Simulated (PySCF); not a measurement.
Constitutional and geometric isomers with formula H5BSi2. Isolated molecules, 0 K electronic values unless said otherwise. One relaxed conformer stands for each flexible species; it need not be the lowest. Strings in code marks are SMILES.

The HOMO from two functionals at the same geometries (PBE0-D3(BJ)/def2-TZVP), both in PySCF: PBE-D3(BJ)/def2-TZVP and PBE0-D3(BJ)/def2-TZVP. 

```json
[
 {"species": "`[H]/B=[SiH]\\[SiH3]`", "PBE0-D3(BJ)/def2-TZVP (eV)": "-6.03"},
 {"species": "`B[SiH]=[SiH2]`", "PBE0-D3(BJ)/def2-TZVP (eV)": "-6.33"},
 {"species": "`B1[SiH2][SiH2]1`", "PBE0-D3(BJ)/def2-TZVP (eV)": "-6.70"}
]
```

What does PBE-D3(BJ)/def2-TZVP give for each?


- `[H]/B=[SiH]\[SiH3]`: -5.18
- `B[SiH]=[SiH2]`: -5.63
- `B1[SiH2][SiH2]1`: -5.90
Over these rows, drawn at random from the members with no instability flagged (it was tested for open shells, ions and some series alone), PBE minus PBE0-D3(BJ): mean +0.78 eV, from +0.69 eV to +0.85 eV.
